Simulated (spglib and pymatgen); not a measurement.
Simulated powder pattern, Co Kα, λ = 1.79026 Å (kinematic, ideal powder, no thermal factors, no anomalous dispersion; the 14 strongest lines at most, above 1 %, up to 2θ = 90°):

```
2θ (°)  I/Imax (%)
------  ----------
14.41          7.2
33.67          7.7
36.79           25
41.55           33
44.19           81
48.35          100
51.49           24
57.40          7.3
67.57           17
70.78           11
75.80           23
77.65           11
82.53          7.3
83.14           11
```

Problem. Pick the candidate that matches the pattern.
A) Hf6Ga16Rh7, Fm-3m (No. 225), a = b = c = 12.3646 Å, α = β = γ = 90.00°
B) Ho2(Ga3Rh)3, Cmcm (No. 63), a = 12.9063 Å, b = 7.4928 Å, c = 9.4630 Å, α = β = γ = 90.00°
C) Hf5GaSn3, P6₃/mcm (No. 193), a = b = 8.5856 Å, c = 5.8002 Å, α = β = 90.00°, γ = 120.00°
D) Tm2(Ga3Rh)3, Cmcm (No. 63), a = 12.8775 Å, b = 7.4712 Å, c = 9.4317 Å, α = β = γ = 90.00°

Solution. A, Hf6Ga16Rh7, Fm-3m (No. 225), a = b = c = 12.3646 Å, α = β = γ = 90.00°

Other candidates: Tm2(Ga3Rh)3, DFT-relaxed, Materials Project mp-1208059; Ho2(Ga3Rh)3, DFT-relaxed, Materials Project mp-1212406; Hf5GaSn3, DFT-relaxed, Materials Project mp-1189978.

Coordinates from mp-1193089 of the Materials Project (computed, not measured). Analysis: spglib and pymatgen, 0.01 Å.
